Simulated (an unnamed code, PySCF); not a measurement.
Isomers of C3H4O2. Gas-phase values, no solvent. One relaxed conformer stands for each flexible species; it need not be the lowest. Strings in code marks are SMILES.

Quantity: electronic energy of isomers of C3H4O2 relative to `C=CC(=O)O` (C–C–C–O torsion 180°, O–C–O–H torsion 0°), in kcal/mol. The restricted reference of `C=CC(=O)O` and `OCC1=CO1` is unstable towards unrestricted orbitals.

Level 1: frozen-core MP2/cc-pVTZ // B3LYP-D3(BJ)/def2-TZVP (unnamed code)
Level 2: B3LYP/6-311+G** // B3LYP-D3(BJ)/def2-TZVP (PySCF)
Level 3: PBE/6-31G* // B3LYP-D3(BJ)/def2-TZVP (PySCF)
Level 4: HF/STO-3G // B3LYP-D3(BJ)/def2-TZVP (PySCF)

| species | level 2 | level 3 | level 4 |
|---|---|---|---|
| `O=C[C@@H]1CO1` (O–C–C–O torsion 155°) | 39.2 | 30.7 | 6.88 |
| `OCC1=CO1` | 99.3 | 98.2 | 95.2 |
| `O/C=C1/CO1` (H–O–C–C torsion 0°) | 57.3 | 52.3 | 32.7 |

Problem. What does level 1 give for each, and how far do the other levels lie from it on average?

Solution. 
- `O=C[C@@H]1CO1` (O–C–C–O torsion 155°): 37.0
- `OCC1=CO1`: 99.6
- `O/C=C1/CO1` (H–O–C–C torsion 0°): 57.5
Mean absolute difference from level 1, which has limits of its own, over these rows (drawn at random from the members that have all these levels): level 2 0.88 kcal/mol, level 3 4.28 kcal/mol, level 4 19.8 kcal/mol.
